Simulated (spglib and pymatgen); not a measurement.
Simulated powder pattern, Fe Kα, λ = 1.93735 Å (kinematic, ideal powder, no thermal factors, no anomalous dispersion; the 14 strongest lines at most, above 1 %, up to 2θ = 90°):

```tsv
2θ (°)	I/Imax (%)
20.99	16
22.14	16
27.81	28
34.44	100
35.10	80
44.50	12
45.16	12
55.64	22
57.46	21
59.06	37
59.60	37
68.24	13
69.23	14
73.31	13
```

Q: Which structure gives this pattern?
A) GaCuSeS, I2₁2₁2₁ (No. 24), a = 5.4710 Å, b = 5.4782 Å, c = 10.8678 Å, α = β = γ = 90.00°
B) CdGa2(SeS)2, C2 (No. 5), a = 8.0624 Å, b = 10.6353 Å, c = 5.7348 Å, α = γ = 90.00°, β = 133.63°
C) Cd2GaCuSe4, I-42m (No. 121), a = b = 5.9234 Å, c = 11.8668 Å, α = β = γ = 90.00°
D) Ga2Ag2Se3S, C2 (No. 5), a = 12.5334 Å, b = 6.0120 Å, c = 5.9736 Å, α = γ = 90.00°, β = 118.05°

A: B, CdGa2(SeS)2, C2 (No. 5), a = 8.0624 Å, b = 10.6353 Å, c = 5.7348 Å, α = γ = 90.00°, β = 133.63°

Other candidates: Ga2Ag2Se3S, DFT-relaxed, Materials Project mp-1224864; Cd2GaCuSe4, DFT-relaxed, Materials Project mp-1227001; GaCuSeS, DFT-relaxed, Materials Project mp-1224872.

Coordinates from mp-1226810 of the Materials Project (computed, not measured). Analysis: spglib and pymatgen, 0.01 Å.
